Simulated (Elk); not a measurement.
## Convergence test for SrPb3 (Pm-3m, 4 atoms in the cell)

```xyz
4
Lattice="5.0048 0.0000 0.0000 0.0000 5.0048 0.0000 0.0000 0.0000 5.0048" Properties=species:S:1:pos:R:3 pbc="T T T"
Sr     0.0000     0.0000     0.0000
Pb     0.0000     2.5024     2.5024
Pb     2.5024     0.0000     2.5024
Pb     2.5024     2.5024     0.0000
```

Method: LDA (PW92), all-electron FP-LAPW, Elk's shipped species files, APW+lo basis with extra local orbitals in Elk.

The starting cell comes from a database of computed structures (which also holds hypothetical and non-ambient phases and stackings), without a prior relaxation at this level. Values depend on the basis (sphere radii, cutoffs, local orbitals), which need not be converged. Without a gap this mesh is coarse (it stands for a supercell whose shortest vector is 15 Å).

Held fixed: stype = 1; swidth = 0.00499791 Ha; ngridk = 3 3 3; gmaxvr = 14 1/bohr; nxlo = 2; lorbcnd = true; lmaxi = 3; maxscl = 100.

ΔE is the total energy (no entropy term) per atom less that of the last row (11.31).

The series runs over rgkmax = 5.06; 5.66; 6.2; 6.69; 7.16; 7.59; 8; 8.58; 9.12; 9.8; 10.58; 11.31.

**Question.** From which setting on does the energy stay within 1 meV/atom of the last one?

**Answer.** From rgkmax = 10.58 on; the one before it is off by 2.0 meV/atom. Only the last setting checks this, so the series should go further.

```
rgkmax  ΔE (meV/atom)  basis size  iterations
------  -------------  ----------  ----------
5.06           2252.4         405          15
5.66           1175.1         437          14
6.2             650.0         480          14
6.69            349.2         516          15
7.16            171.4         568          15
7.59             89.9         617          15
8                52.0         674          15
8.58             20.0         770          15
9.12              8.2         834          15
9.8               2.0         959          15
10.58            0.10        1129          15
11.31            0.00        1330          15
```
